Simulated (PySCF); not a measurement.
Gas-phase reaction: 2 Si2O(OH)6 + 2 N = 3 SiO(OH)2 + 5 O + SiH2(NH2)2

Computed with PySCF and rigid-rotor harmonic-oscillator thermochemistry at 1 bar. † marks an energy on the PBE0/def2-TZVP geometry and frequencies. Open shells (unrestricted): N (multiplicity 4), O (multiplicity 3); the rest are closed-shell singlets. Spin-orbit splitting is ignored; it lowers the true energy and changes the entropy of O. B3LYP is the form with VWN-RPA correlation. Si2O(OH)6, SiO(OH)2, SiH2(NH2)2: computed as isolated molecules; such fragments, hydroxides, amides, oligomers or adducts are transient or little studied in the gas.

M06-2X/def2-TZVP† gives ΔH°(298 K) = 2709 kJ.

Question: What do ωB97M-V/def2-TZVP†, B3LYP/def2-TZVP†, HF/def2-TZVP† give?

Answer: ωB97M-V/def2-TZVP†: 2620 kJ; B3LYP/def2-TZVP†: 2473 kJ; HF/def2-TZVP†: 2110 kJ. For scale, ΔH°(298 K) is 2709 kJ at this level, 2620 kJ at ωB97M-V/def2-TZVP†, and runs from 2034 to 3151 kJ over the 18 levels computed.
